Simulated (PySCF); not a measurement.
Gas-phase reaction: TiCl₄ + NH + HCl ⇌ TiCl₃NH₂ + 2 Cl

Energies from PySCF, thermal terms from the rigid-rotor harmonic-oscillator model, ideal gas at 1 bar. † marks an energy on the PBE0/def2-TZVP geometry and frequencies. MP2 freezes the core. Open shells (unrestricted): NH (multiplicity 3), Cl (multiplicity 2, electronic degeneracy 6); the rest are closed-shell singlets. Spin-orbit splitting is ignored; it lowers the true energy and changes the entropy of Cl. TiCl₃NH₂: computed as isolated molecules; such fragments, hydroxides, amides, oligomers or adducts are transient or little studied in the gas. MP2 isn't extrapolated to the basis-set limit; its ΔH°(298 K) is 69.6 kJ in def2-SVP and 92.5 kJ in def2-TZVPP. The harmonic model lacks anharmonicity and excited electronic states, which grow with temperature; levels with a mode under 35 cm⁻¹ are left out. Soft modes under 120 cm⁻¹ make the harmonic entropy rough for TiCl₄, TiCl₃NH₂.

ΔH° and ΔS° at 298 K: BLYP/def2-TZVP† 80 kJ, 6 J/K; MP2/def2-SVP† 70 kJ, 6 J/K; PBE0/def2-QZVP† 92 kJ, 6 J/K; PBE0/def2-SVP† 75 kJ, 6 J/K.

Question: With the heat capacities included, give log10 K (1 bar) at 600, 800, 1200, 1800, 2500 K from BLYP/def2-TZVP†, MP2/def2-SVP†, PBE0/def2-QZVP†, PBE0/def2-SVP†.

Answer: 
```
T (K)  BLYP/def2-TZVP†  MP2/def2-SVP†  PBE0/def2-QZVP†  PBE0/def2-SVP†
-----  ---------------  -------------  ---------------  --------------
600               -6.6           -5.7             -7.7            -6.2
800               -4.8           -4.1             -5.6            -4.5
1200              -3.0           -2.5             -3.5            -2.7
1800              -1.6           -1.3             -2.0            -1.5
2500              -0.8           -0.6             -1.1            -0.7
```
